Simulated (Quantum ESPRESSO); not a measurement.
Field gradients of KRb2GaF6 from a PBE PAW density (pw.x of a modified build of Quantum ESPRESSO, JTH datasets) with the all-electron reconstruction of Petrilli and co-workers, 22.5 Ha, k-mesh 5×5×5 through Γ:

```
CELL_PARAMETERS angstrom
      0.00000     4.37855     4.37855
      4.37855     0.00000     4.37855
      4.37855     4.37855     0.00000
ATOMIC_POSITIONS crystal
  K  0.50000 0.50000 0.50000
  Rb 0.75000 0.75000 0.75000
  Rb 0.25000 0.25000 0.25000
  Ga 0.00000 0.00000 0.00000
  F  0.78344 0.21656 0.78344
  F  0.21656 0.78344 0.21656
  F  0.78344 0.21656 0.21656
  F  0.21656 0.78344 0.78344
  F  0.78344 0.78344 0.21656
  F  0.21656 0.21656 0.78344
```
The cell comes from the Materials Project (a computed structure). It is KRb2GaF6 in Fm-3m; whether this form has been observed was not checked. Stability against distortions was not tested. Forces on the atoms reach 0.33 eV/Å at this level.

Vzz is the sum of three terms, each taken along its main axis: the smooth valence density, the ions (nucleus and frozen core) with the augmentation charges of all other spheres, and the all-electron minus smooth density in the atom's own sphere. The split hangs on the datasets.  Cores are frozen. Against all-electron runs on small test molecules, this scheme's |Vzz| missed by −6 to +4 % (−29 % in KF) on F.

| site | smooth valence density | ions and other spheres | own sphere | Vzz (a.u.) |
|---|---|---|---|---|
| F (atoms 5, 6, 7, 8, 9, 10) | -0.153 | 0.300 | ? | ? |

Fill in the missing entries.


- F (atoms 5, 6, 7, 8, 9, 10), own sphere: 0.662
- F (atoms 5, 6, 7, 8, 9, 10), Vzz (a.u.): 0.809
